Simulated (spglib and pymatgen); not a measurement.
```cif
data_Cd8Cr16Se32
_chemical_formula_sum 'Cr16 Cd8 Se32'
_space_group_name_H-M_alt 'Fd-3m :1'
_space_group_IT_number 227
_space_group_name_Hall 'F 4d 2 3 -1d'
_cell_length_a 10.82238
_cell_length_b 10.82238
_cell_length_c 10.82238
_cell_angle_alpha 90.000
_cell_angle_beta 90.000
_cell_angle_gamma 90.000
loop_
_atom_site_label
_atom_site_type_symbol
_atom_site_symmetry_multiplicity
_atom_site_Wyckoff_symbol
_atom_site_fract_x
_atom_site_fract_y
_atom_site_fract_z
_atom_site_occupancy
Cr1 Cr 16 d 0.62500 0.62500 0.62500 1
Cd1 Cd 8 a 0.00000 0.00000 0.00000 1
Se1 Se 32 e 0.38984 0.38984 0.38984 1
```

Q: How many optical modes are there at Γ, of which symmetry, and which show in IR and Raman spectra?

A: Point group m-3m, 14 atoms in the primitive cell, 42 modes. Γ = A1g + Eg + T1g + 3T2g + 2A2u + 2Eu + 5T1u + 2T2u. Acoustic: T1u. IR active: 4T1u. Raman active: A1g + Eg + 3T2g. Silent: T1g + 2A2u + 2Eu + 2T2u. (Labels as in phonopy's character tables, standard setting.)

Coordinates from mp-22605 of the Materials Project (computed, not measured). Analysis: spglib and pymatgen, 0.01 Å.
